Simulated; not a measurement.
This concerns the energy of one form of VO2 over another. The value is E(A) − E(B), in meV per atom.

A: VO2 (rutile, P4₂/mnm), 6 atoms in the cell; metallic (partly filled levels) with PBE; spin state with PBE: parallel moments, net moment 2.0 μB a cell.
```
VO2
1.0
    0.00000     0.00000     2.83859
    4.58363     0.00000     0.00000
    0.00000     4.58363     0.00000
V O
2 4
Direct
  0.00000   0.00000   0.00000
  0.50000   0.50000   0.50000
  0.00000   0.30003   0.30003
  0.00000   0.69997   0.69997
  0.50000   0.19997   0.80003
  0.50000   0.80003   0.19997
```

B: VO2 (P2₁/c), 12 atoms in the cell; metallic (partly filled levels) with PBE; spin state with PBE: parallel moments, net moment 4.0 μB a cell.
```yaml
crystal:
  lattice:
    - [0.00000, 4.58314, 0.00000]
    - [-2.20568, 0.00000, 4.92418]
    - [5.38314, 0.00000, -0.20382]
  atoms:
    - { symbol: V, position: [0.49303, 0.73246, 0.24736] }
    - { symbol: V, position: [0.50697, 0.26754, 0.75264] }
    - { symbol: V, position: [0.99303, 0.76754, 0.75264] }
    - { symbol: V, position: [0.00697, 0.23246, 0.24736] }
    - { symbol: O, position: [0.70235, 0.39730, 0.10175] }
    - { symbol: O, position: [0.29765, 0.60270, 0.89825] }
    - { symbol: O, position: [0.20235, 0.10270, 0.89825] }
    - { symbol: O, position: [0.79765, 0.89730, 0.10175] }
    - { symbol: O, position: [0.19691, 0.59759, 0.40058] }
    - { symbol: O, position: [0.80309, 0.40241, 0.59942] }
    - { symbol: O, position: [0.69691, 0.90241, 0.59942] }
    - { symbol: O, position: [0.30309, 0.09759, 0.40058] }
```

Method: PAW, neutral cells at 0 K with nuclei at rest, on structures from PBE. The program runs with its default PAW set. Other levels take these structures. HSE06 runs on coarser k-point meshes, mended by the PBE difference between the two meshes. The lattices are those relaxed with PBE, so at other levels the solids can be strained, which adds to the spread. A dispersion term (D3(BJ), or D4 for r2SCAN) was computed beside these levels and is taken off wherever the name lacks it. The PAW files were made for PBE and serve at the other functionals too. Space groups of crystals are read within 0.01 Å. The d electrons get no Hubbard U. Spin states are those reached from the starting moments, not proven ground states. Where moments are parallel, another order may lie lower. The state moves with the level: B is free of partly filled levels with HSE06 but metallic or partly filled with PBE.

Levels: PBE, PBE+D3(BJ), LDA, PBEsol, RPBE, HSE06.

### Question
Say for each level which of the two is the more stable.

### Answer
too close to call: PBE (0), PBE+D3(BJ) (0), LDA (-2), PBEsol (-1), RPBE (1); VO2 (P2₁/c) (B): HSE06 (18) (values in meV/atom; within 4 meV/atom of zero counts as too close to call). The levels shown span 20 meV/atom, from LDA (-2) to HSE06 (18).
